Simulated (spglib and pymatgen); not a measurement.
## Zr₃Mn₈Al: a form to analyse

Zr₃Mn₈Al: trigonal, a = 5.2411 Å, b = 5.2411 Å, c = 8.2845 Å, α = 90.00°, β = 90.00°, γ = 120.00°.

Problem. Give the spacings of the planes (012) and (131) and the angle between them.

Solution. d(012) = 3.060 Å, d(131) = 1.245 Å, angle between normals 40.7°; both lie in the zone [-5 2 -1].

Problem. Compute d for (-1 2 1) and (210) and their interplanar angle.

Solution. d(-1 2 1) = 2.499 Å, d(210) = 1.716 Å, angle between normals 71.8°; both lie in the zone [-1 2 -5].

Problem. Compute d for (-2 3 0) and (-1 0 2) and their interplanar angle.

Solution. d(-2 3 0) = 1.716 Å, d(-1 0 2) = 3.060 Å, angle between normals 82.7°; both lie in the zone [643].

The structure is the DFT-relaxed one (GGA, GGA+U or r2SCAN) of Materials Project entry mp-1215704. By spglib and pymatgen, symprec 0.01 Å.
